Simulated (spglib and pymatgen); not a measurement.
```cif
data_Li3S6Tb3
_chemical_formula_sum 'Li3 Tb3 S6'
_space_group_name_H-M_alt 'R-3m :H'
_space_group_IT_number 166
_space_group_name_Hall '-R 3 2"'
_cell_length_a 3.92038
_cell_length_b 3.92038
_cell_length_c 18.41941
_cell_angle_alpha 90.000
_cell_angle_beta 90.000
_cell_angle_gamma 120.000
loop_
_atom_site_label
_atom_site_type_symbol
_atom_site_symmetry_multiplicity
_atom_site_Wyckoff_symbol
_atom_site_fract_x
_atom_site_fract_y
_atom_site_fract_z
_atom_site_occupancy
Li1 Li 3 a 0.00000 0.00000 0.00000 1
Tb1 Tb 3 b 0.00000 0.00000 0.50000 1
S1 S 6 c 0.00000 0.00000 0.25056 1
```

Q: How many optical modes are there at Γ, of which symmetry, and which show in IR and Raman spectra?

A: Point group -3m, 4 atoms in the primitive cell, 12 modes. Γ = A1g + Eg + 3A2u + 3Eu. Acoustic: A2u + Eu. IR active: 2A2u + 2Eu. Raman active: A1g + Eg. Silent: none. (Labels as in phonopy's character tables, standard setting.)

Coordinates from mp-1222297 of the Materials Project (computed, not measured). Analysis: spglib and pymatgen, 0.01 Å.
